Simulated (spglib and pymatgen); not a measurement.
Space group Cmmm (No. 65); a = 3.8944 Å, b = 27.4733 Å, c = 3.8795 Å, α = β = γ = 90.00°

| atom | site | symmetry | x | y | z |
|---|---|---|---|---|---|
| Ba | 4j | m2m | 0.5000 | 0.1356 | 0.5000 |
| Ho | 2c | mmm | 0.0000 | 0.5000 | 0.5000 |
| Cu | 4i | m2m | 0.0000 | 0.0609 | 0.0000 |
| Cu | 4i | m2m | 0.0000 | 0.2126 | 0.0000 |
| O | 4i | m2m | 0.0000 | 0.2815 | 0.0000 |
| O | 4i | m2m | 0.0000 | 0.4485 | 0.0000 |
| O | 4j | m2m | 0.5000 | 0.4484 | 0.5000 |
| O | 4i | m2m | 0.0000 | 0.1453 | 0.0000 |

Q: Decompose the zone-centre vibrations into irreducible representations and say which are IR or Raman active.

A: Point group mmm, 15 atoms in the primitive cell, 45 modes. Γ = 7Ag + 7B1g + 7B3g + 8B1u + 8B2u + 8B3u. Acoustic: B1u + B2u + B3u. IR active: 7B1u + 7B2u + 7B3u. Raman active: 7Ag + 7B1g + 7B3g. Silent: none. (Labels as in phonopy's character tables, standard setting.)

Q: Can this crystal be polar, piezoelectric or chiral, and how many independent tensor components has it?

A: 
```
Item                                                                                   Result
------------------------  -------------------------------------------------------------------
Point group                                                                               mmm
Centre of inversion                                                                       yes
Chiral (Sohncke) group                                                                     no
Spontaneous polarisation                                                            forbidden
Dielectric tensor                                       3 independent; non-zero ε11, ε22, ε33
Piezoelectric tensor                                                                 all zero
Elastic tensor            9 independent; non-zero C11, C12, C13, C22, C23, C33, C44, C55, C66
```

(Cartesian frame: a along x, b in the xy plane; Voigt indices.)

Structure: Materials Project mp-6205, relaxed with DFT. Worked out with spglib and pymatgen to 0.01 Å.
